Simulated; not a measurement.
Subject: the formation energy of the neutral Si_i in Si (diamond, Fd-3m). Reaction: 65 Si (diamond) → cell A.

Cell A: a supercell of 64 sites of Si (diamond, Fd-3m) with Si off the lattice sites (6 Si at 2.39 Å); spin state with PBE: run without spin, k-point mesh 2×2×2.
```
CELL_PARAMETERS angstrom
     10.93998     0.00000     0.00000
      0.00000    10.93998     0.00000
      0.00000     0.00000    10.93998
ATOMIC_POSITIONS crystal
  Si 0.99487 0.99487 0.99655
  Si 0.12309 0.12309 0.11360
  Si 0.98860 0.25191 0.24809
  Si 0.12309 0.38640 0.37691
  Si 0.25191 0.98860 0.24809
  Si 0.38640 0.12309 0.37691
  Si 0.25025 0.25025 0.99635
  Si 0.37118 0.37118 0.12882
  Si 0.00382 0.00382 0.49618
  Si 0.12475 0.12475 0.62865
  Si 0.99930 0.24989 0.75137
  Si 0.12511 0.37570 0.87363
  Si 0.24989 0.99930 0.75137
  Si 0.37570 0.12511 0.87363
  Si 0.25191 0.25191 0.51140
  Si 0.38013 0.38013 0.62845
  Si 0.00133 0.50210 0.99790
  Si 0.12511 0.62637 0.12430
  Si 0.99930 0.74863 0.25011
  Si 0.12475 0.87135 0.37525
  Si 0.25025 0.50365 0.24975
  Si 0.37570 0.62637 0.37489
  Si 0.24992 0.74932 0.99864
  Si 0.38013 0.87155 0.11987
  Si 0.99487 0.50345 0.50513
  Si 0.12508 0.62568 0.62636
  Si 0.99950 0.75120 0.74880
  Si 0.12508 0.87364 0.87432
  Si 0.24992 0.50136 0.75068
  Si 0.37550 0.62380 0.87620
  Si 0.24989 0.74863 0.50070
  Si 0.37367 0.87290 0.62710
  Si 0.50210 0.00133 0.99790
  Si 0.62637 0.12511 0.12430
  Si 0.50365 0.25025 0.24975
  Si 0.62637 0.37570 0.37489
  Si 0.74863 0.99930 0.25011
  Si 0.87135 0.12475 0.37525
  Si 0.74932 0.24992 0.99864
  Si 0.87155 0.38013 0.11987
  Si 0.50345 0.99487 0.50513
  Si 0.62568 0.12508 0.62636
  Si 0.50136 0.24992 0.75068
  Si 0.62380 0.37550 0.87620
  Si 0.75120 0.99950 0.74880
  Si 0.87364 0.12508 0.87432
  Si 0.74863 0.24989 0.50070
  Si 0.87290 0.37367 0.62710
  Si 0.49712 0.49712 0.00288
  Si 0.62380 0.62380 0.12450
  Si 0.50136 0.74932 0.25008
  Si 0.62568 0.87364 0.37492
  Si 0.74932 0.50136 0.25008
  Si 0.87364 0.62568 0.37492
  Si 0.74894 0.74894 0.00000
  Si 0.87290 0.87290 0.12633
  Si 0.50210 0.50210 0.49867
  Si 0.62606 0.62606 0.62500
  Si 0.50000 0.74894 0.75106
  Si 0.62606 0.87500 0.87394
  Si 0.74894 0.50000 0.75106
  Si 0.87500 0.62606 0.87394
  Si 0.75120 0.75120 0.50050
  Si 0.87788 0.87788 0.62212
  Si 0.18750 0.18750 0.31250
```

Reference: Si (diamond, Fd-3m), 64 atoms in the cell, a perfect crystal on lattice vectors that match the other cells', k-point mesh 2×2×2 on the run's own vectors.

Plane-wave PAW calculations with the program, its default PAW set, cutoff 420 eV, 500 eV for r2SCAN. The structures are at rest with PBE, within the held lattices; other levels are single points on them. Neutral cells; Fermi-Dirac smearing of at most 0.05 eV in the solids, energies taken to zero width. The lattices are those relaxed with PBE, so at other levels the solids can be strained, which adds to the spread. Larger cells are relaxed from a start prepared with the learned potential CHGNet till forces fall under 0.03 eV/Å, which some starts already meet. A dispersion term (D3(BJ), or D4 for r2SCAN) was computed beside these levels and is taken off wherever the name lacks it. Static lattices, no vibrational contributions. Cells are local rest points, mostly with their start's symmetry. No correction for cell size. Mesh and cell size may move defect energies by 0.1 eV or more. Cell A has symmetry R-3m and got no random move, so less symmetric positions, which may lie lower, weren't tried.

Task: Predict the value from r2SCAN.

Result: 3.98 eV, for 65 Si (diamond) → cell A.

Task: What do the other levels give, and how wide is the spread?

Result: 
```
Method  value (eV)  less r2SCAN
------  ----------  -----------
HSE06         4.15         0.17
```

The levels span 0.17 eV, from r2SCAN (3.98) to HSE06 (4.15).
